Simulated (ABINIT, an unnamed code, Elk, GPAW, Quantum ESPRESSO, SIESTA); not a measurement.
# Li₂O (Fm-3m, 3 atoms in the cell) computed with different codes at matched settings

Self-consistent single point.

```
CELL_PARAMETERS angstrom
      0.00000     2.30884     2.30884
      2.30884     0.00000     2.30884
      2.30884     2.30884     0.00000
ATOMIC_POSITIONS crystal
  Li 0.25000 0.25000 0.25000
  Li 0.75000 0.75000 0.75000
  O  0.00000 0.00000 0.00000
```

Shared settings, as the unnamed code writes them: kpoints.mp_grid.grid = 12 12 12; scf.occupations.method = fermi_dirac; scf.occupations.width = 0.0007 Ry. Potentials and cutoffs stand in the table.

```
code                                                                                                                                 model  pressure (GPa)  gap on the mesh (eV)       cutoff
----------------  ------------------------------------------------------------------------------------------------------------------------  --------------  --------------------  -----------
ABINIT                                                     LDA (PW92), norm-conserving pseudopotentials (PseudoDojo nc-sr-04 LDA standard)           -6.71                 4.831        42 Ha
SIESTA            LDA PW92, numerical atomic orbitals TZP, PseudoDojo LDA standard norm-conserving potentials (rewritten from UPF to PSML)           -7.72                 4.947  grid 400 Ry
GPAW                                                                         LDA (Perdew-Wang 92), GPAW PAW datasets LDA (gpaw-data 1.0.1)               –                 4.807       950 eV
Elk                                                    LDA (PW92), all-electron FP-LAPW, Elk's shipped species files, default APW+lo basis               –                 4.812      default
unnamed                                                                                        LDA (PW92), default PAW files made with PBE           -7.22                 4.814      default
Quantum ESPRESSO                                                                       LDA (PZ), GBRV 1.5 ultrasoft (LDA) pseudopotentials           -6.27                 4.819        40 Ry
```

A dash marks a value that a program does not give, or that is left out as unsure.

Gaps are read on the mesh.

The spread over the programs that give each value: pressure within 1.45 GPa; gap on the mesh within 0.140 eV.

SIESTA uses small atom-centred bases, whose incompleteness enters pressures, forces and empty levels differently from a plane-wave cutoff. Elk treats all electrons, but the usual bases taken here (sphere radii, linearisation, local orbitals, empty states) were not tested for convergence, so the values are no reference for the others. The unnamed code's pressure is given at a fixed set of plane waves, as the other plane-wave codes print theirs; with its correction for the finite basis it is -6.53 GPa (the shift of 0.69 GPa shows how far the cutoff is from converged). The pressure of GPAW is left out: its cutoff lies under the one at which its stress was checked. The same LDA comes in different parametrisations, which differ slightly. In the pressure, SIESTA (by 1.01) lies more than 1 GPa from the median of the plane-wave programs. In the gap, SIESTA (by 0.131) lies more than 0.12 eV from the median of the plane-wave programs.

The starting cell has typed, rounded lattice constants, without a prior relaxation at this level. Its lattice was rescaled by a random factor within 2.5 % of one.

Keys are those of the unnamed code.
